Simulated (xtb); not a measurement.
diethyl selenide (C4H10Se), SMILES CC[Se]CC. All values are semi-empirical tight-binding results from xtb (GFN2-xTB unless named), good for trends rather than for accurate numbers. Geometry optimised at GFN2-xTB. The values are those of a single conformer.

Optimised geometry:

```xyz
15

C      2.6272     0.2577    -0.5002
C      1.1580     0.5559    -0.7239
Se     0.0271    -0.4592     0.5453
C     -1.6481     0.5525     0.2862
C     -2.2567     0.3695    -1.0895
H      2.9241     0.5349     0.5093
H      2.8270    -0.8037    -0.6366
H      3.2327     0.8195    -1.2093
H      0.9374     1.6120    -0.5577
H      0.8528     0.2748    -1.7333
H     -1.4177     1.6005     0.4881
H     -2.3182     0.1825     1.0638
H     -2.4443    -0.6837    -1.2869
H     -1.5964     0.7547    -1.8633
H     -3.2019     0.9069    -1.1491
```
Charge 0, spin multiplicity 1.

Computed properties:
```yaml
orbital_gap: 4.02 eV
zero_point_energy: 80.8 kcal/mol
G − E(el) at 298.15 K (modified RRHO): 60.0 kcal/mol
static polarisability (D4 model): 77.8 bohr³
solvation energy, GFN2-xTB/ALPB(water): -1.5 kcal/mol
solvation energy, GFN2-xTB/ALPB(methanol): -5.0 kcal/mol
```

Task: Give the atomic charges and the Wiberg bond orders between heavy atoms. (Estimate from the structure and the level; the computed values follow.)

Result: charges (e) C1 -0.10, C2 -0.01, Se3 -0.23, C4 -0.01, C5 -0.10, H6 0.05, H7 0.05, H8 0.04, H9 0.04, H10 0.04, H11 0.04, H12 0.05, H13 0.05, H14 0.04, H15 0.04. Bond orders C1–C2 1.03, C2–Se3 1.01, Se3–C4 1.01, C4–C5 1.03.
